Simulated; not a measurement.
# Changed inputs in constrained RPA: Rb2TcCl6 (started from the K2PtCl6 type) (Fm-3m), part 2 of 2

Wanted: the sensitivity and cost of U and J for Rb2TcCl6 (started from the K2PtCl6 type) (Fm-3m).

Constrained RPA on LDA, plane waves, PAW.

So far. Step 3 (Changed: 4×4×4 mesh): On the Tc t2g shell, screening brings the on-site interaction from 10.5 eV down to U = 2.90 eV. Step 4 (Changed: accuracy high): On the Tc t2g shell, screening brings the on-site interaction from 10.8 eV down to U = 3.04 eV.

The structure was built from a prototype and need not be the compound's stable phase.

## Step 7: Changed: volume -6 %

The cell differs from the one that the last finished run ended in (a 6.699 → 6.562 Å, b 6.699 → 6.562 Å, c 6.699 → 6.562 Å).

Contents of input.yaml:

```yaml
crystal:
  lattice:
    - [4.6400523356, 0.0, 4.6400523356]
    - [4.6400523356, 4.6400523356, 0.0]
    - [0.0, 4.6400523356, 4.6400523356]
  atoms:
    - { symbol: Rb, position: [0.25, 0.25, 0.25] }
    - { symbol: Rb, position: [0.75, 0.75, 0.75] }
    - { symbol: Tc, position: [0.0, 0.0, 0.0] }
    - { symbol: Cl, position: [0.2444927, 0.2444927, 0.7555073] }
    - { symbol: Cl, position: [0.7555073, 0.7555073, 0.2444927] }
    - { symbol: Cl, position: [0.2444927, 0.7555073, 0.2444927] }
    - { symbol: Cl, position: [0.7555073, 0.2444927, 0.7555073] }
    - { symbol: Cl, position: [0.7555073, 0.2444927, 0.2444927] }
    - { symbol: Cl, position: [0.2444927, 0.7555073, 0.7555073] }
kpoints:
  mp_grid: { grid: [4, 4, 4] }
hamiltonian:
  xc: lda
scf:
  occupations: { method: gaussian, width: 0.08 }
  n_extra_bands: 19
  max_iter: 150
  lower_state_search: "off"
output:
  crpa:
    kmesh: [2, 2, 2]
    target_bands: [v2, c1]
    projections: [{ species: Tc, l: d, shell: 4, orbitals: [dxz, dyz, dxy] }]
  local_orbitals:
    kmesh: [4, 4, 4]
    orbitals: [{ species: Tc, l: d, shell: 4, orbitals: [dxz, dyz, dxy] }]
    window: { bands: [v2, c1] }
    seedname: lo
```

Started as:

```sh
> dft run input.yaml --threads 4 --pin off --max-ram 14745MiB --backend cpu --events-out ev --progress --plain --runs-dir out
```

Numbers of over 12 decimals in the logs are rounded to 6 here.

The program printed:

```text
[...]
Crystal: 9 atoms, lattice volume = 199.801 Å³
Basis set: ecut = 500 eV, 5029 PW (Γ)
Bands: 57, of which v1, the nominal top of the filled ones, is band 38 counted from 1 (37 counted from 0)
Symmetry: 48 space group operations
[...]
k-points: 8 of 64
[...]
k-point 7: bands = [... 34 lower, 4.3537, 4.3537, 6.3661, 6.3661, 6.7521, 8.8479, 9.5634, 13.5297, ... 15 higher]
[...]
χ-basis size per q: N_G = 718..725
[...]
Site 2, 4D, 3 of 5 d orbitals (Wannier functions 1, 2, 3; wannier90's mr 2, 3, 5):
      screened: U = 2.9669 eV, U' = 2.4060 eV, J = 0.2370 eV
      screened, to within: U = 5.6e-3 eV, U' = 5.6e-3 eV, J = 3.5e-4 eV
      bare: V = 10.6762 eV, V' = 9.8417 eV, J = 0.3405 eV
[...]
[key lines of the parts left out:]
SCF converged after 10 iterations
Free energy (F): -17898.741316 eV
Fermi energy:    6.379484 eV
```

It took 21 s on 4 threads of Arm Neoverse V2, shared host; peak memory 1 GiB.

This step gave:

| Property | Result |
| --- | --- |
| U | 2.967 eV |
| U prime (inter-orbital) | 2.406 eV |
| J | 0.2370 eV |
| bare V | 10.68 eV |
| bare J | 0.3405 eV |
| stated bound on U | 0.005574 eV |
| U over bare V | 0.2779 |
| electrons in the window | 3.000 |
| head of the constrained inverse dielectric matrix | 0.2353 |
| least eigenvalue of the projection's overlap | 0.6306 |
| target functions | 3 |
| bands in the sums | 78 |
| r.m.s. miss of the model bands | 0.003638 eV |
| width of the target bands | 0.8784 eV |
| weight of the projected orbitals in the window | 0.6631 |

On the Tc t2g shell, screening brings the on-site interaction from 10.7 eV down to U = 2.97 eV.

## Step 8: Changed: potentials

This step: constrained RPA on LDA, plane waves, norm-conserving pseudopotentials.

Edit input.yaml of step 7 so:

```diff
@@ -2,5 +2,5 @@
   lattice:
-    - [4.6400523356, 0.0, 4.6400523356]
-    - [4.6400523356, 4.6400523356, 0.0]
-    - [0.0, 4.6400523356, 4.6400523356]
+    - [4.73674779, 0.0, 4.73674779]
+    - [4.73674779, 4.73674779, 0.0]
+    - [0.0, 4.73674779, 4.73674779]
   atoms:
@@ -19,2 +19,3 @@
   xc: lda
+  pseudopotentials: { kind: nc }
 scf:
@@ -29,6 +30 @@
     projections: [{ species: Tc, l: d, shell: 4, orbitals: [dxz, dyz, dxy] }]
-  local_orbitals:
-    kmesh: [4, 4, 4]
-    orbitals: [{ species: Tc, l: d, shell: 4, orbitals: [dxz, dyz, dxy] }]
-    window: { bands: [v2, c1] }
-    seedname: lo
```

The program printed:

```text
[...]
Crystal: 9 atoms, lattice volume = 212.555 Å³
Basis set: ecut = 1197.300995 eV, 19891 PW (Γ)
Bands: 57, of which v1, the nominal top of the filled ones, is band 38 counted from 1 (37 counted from 0)
Symmetry: 48 space group operations
[...]
k-points: 8 of 64
[...]
k-point 7: bands = [... 34 lower, 3.7015, 3.7015, 5.6141, 5.6141, 5.9481, 7.9131, 8.5408, 12.7124, ... 15 higher]
[...]
χ-basis size per q: N_G = 749..778
[...]
Site 2, 4D, 3 of 5 d orbitals (Wannier functions 1, 2, 3; wannier90's mr 2, 3, 5):
      screened: U = 3.0316 eV, U' = 2.4592 eV, J = 0.2436 eV
      screened, to within: U = 1.1e-2 eV, U' = 1.1e-2 eV, J = 7.7e-4 eV
      bare: V = 10.8430 eV, V' = 9.9959 eV, J = 0.3521 eV
[...]
[key lines of the parts left out:]
SCF converged after 12 iterations
Free energy (F): -6475.518855 eV
Fermi energy:    5.624627 eV
```

Elapsed: 64 s, on 4 threads; peak memory 2.1 GiB; 4 min of CPU time.

This step gave:

```yaml
u: 3.032 eV
u_prime_inter_orbital: 2.459 eV
j: 0.2436 eV
bare_v: 10.84 eV
bare_j: 0.3521 eV
stated_bound_on_u: 0.01090 eV
u_over_bare_v: 0.2796
electrons_in_the_window: 3.000
head_of_the_constrained_inverse_dielectric_matrix: 0.2454
least_eigenvalue_of_the_projection_s_overlap: 0.6412
target_functions: 3
bands_in_the_sums: 78
width_of_the_target_bands: 0.7513 eV
weight_of_the_projected_orbitals_in_the_window: 0.6775
```

On the Tc t2g shell, screening brings the on-site interaction from 10.8 eV down to U = 3.03 eV.

## Step 9: Side by side

Times are wall times on 4 threads of Arm Neoverse V2, shared host, good to a factor of about two.

| run | bare V (eV) | U (eV) | J (eV) | bound on U (eV) | width (eV) | time |
| --- | --- | --- | --- | --- | --- | --- |
| target window | 10.84 | 3.035 | 0.244 | 0.0060 | 0.75 | 23 s |
| 4×4×4 mesh | 10.53 | 2.900 | 0.236 | 0.0055 | 0.75 | 3.6 min |
| accuracy high | 10.84 | 3.036 | 0.244 | 0.0003 | 0.75 | 37 s |
| volume -6 % | 10.68 | 2.967 | 0.237 | 0.0056 | 0.88 | 21 s |
| potentials | 10.84 | 3.032 | 0.244 | 0.0109 | 0.75 | 64 s |

## Step 10: Outcome

```yaml
target_window: U 3.03 eV, J 0.24 eV
4x4x4_mesh: U 2.90 eV, J 0.24 eV
accuracy_high: U 3.04 eV, J 0.24 eV
volume_minus_6: U 2.97 eV, J 0.24 eV
potentials: U 3.03 eV, J 0.24 eV
```

In words: 4×4×4 mesh moves U by −0.13 eV at 9.3 times the time. Accuracy high moves U by +0.001 eV (within the solver's bounds, for the mean over orbitals). Volume -6 % moves U by −0.07 eV. Potentials moves U by −0.003 eV (within the solver's bounds, for the mean over orbitals) at 2.7 times the time. The printed bound covers the solver alone, not the mesh. The parent state is non-magnetic and the interaction static (zero frequency); U depends on the window and the orbitals, so it belongs to this model alone. Coarse meshes can leave U off its limit, most where the target bands are metallic.

[Paths, hosts, dates, memory and timing lines, banners, echoed tables and standing remarks are left out of the program output.]

[Logs are printed without paths, hosts, clocks, repeated set-up lines and the standing remarks that a program may print on its own settings, such as how far it seeks lower states.]

[Runs of the session that timed out or met a known fault of the program may be left out.]

[Hosts, paths, dates, database ids (printed as entryN), source tags and the programs' standing remarks are cut or masked in the printed files.]
